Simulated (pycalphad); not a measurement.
## Effect of Ti content in Mo-Ti

Computed with pycalphad from the COST 507 light-alloy database (1999), at 1 atm. The database dates from 1999; later assessments differ in places, in temperatures and in the compounds included. Phase fractions are per mole of atoms. Kinetics are ignored, which matters at the lower temperatures.

Problem. One of these alloys has its liquidus at 2882 K, its solidus at 2873 K, and holds BCC_A2 1.00 at 700 K. Which?
(A) Mo-0.3906Ti (wt.%)
(B) Mo-0.2601Ti (wt.%)
(C) Mo-0.5215Ti (wt.%)
(D) Mo-1.049Ti (wt.%)

Solution. D, Mo-1.049Ti (wt.%). The others: Mo-0.2601Ti (wt.%), liquidus 2892, solidus 2890; Mo-0.3906Ti (wt.%), liquidus 2891, solidus 2887; Mo-0.5215Ti (wt.%), liquidus 2889, solidus 2885

BCC_A2 is bcc.
